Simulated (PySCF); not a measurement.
Gas-phase reaction: 2 AlHCl2 + 4 C2H4 ⇌ 2 Al(CH3)2Cl + 2 CCl + C2H6

Method: PySCF energies plus ideal-gas RRHO corrections (1 bar). † marks an energy on the PBE0/def2-TZVP geometry and frequencies; other levels use their own. MP2 and CCSD(T) freeze the core. 6-31G* has spherical d functions here. Open shells (unrestricted): CCl (multiplicity 2); the rest are closed-shell singlets. Spin-orbit splitting is ignored; it lowers the true energy and changes the entropy of CCl. B3LYP is the form with VWN-RPA correlation. AlHCl2, Al(CH3)2Cl: computed as isolated molecules; such fragments, hydroxides, amides, oligomers or adducts are transient or little studied in the gas. MP2 isn't extrapolated to the basis-set limit. CCSD(T) isn't extrapolated to the basis-set limit.

```
level                ΔH°(298 K), kJ
-------------------  --------------
B3LYP/6-31G*                    763
CCSD(T)/def2-SVP†               811
CCSD(T)/def2-TZVPP†               …
HF/def2-TZVP†                     …
M06-2X/def2-TZVP†               764
MP2/def2-SVP†                     …
MP2/def2-TZVPP†                   …
PBE/def2-SVP                    764
PBE0/def2-TZVP                  741
LDA/def2-TZVP†                  762
```

### Question
Fill in the missing entries.

### Answer

- CCSD(T)/def2-TZVPP†, ΔH°(298 K), kJ: 768
- HF/def2-TZVP†, ΔH°(298 K), kJ: 724
- MP2/def2-SVP†, ΔH°(298 K), kJ: 835
- MP2/def2-TZVPP†, ΔH°(298 K), kJ: 806
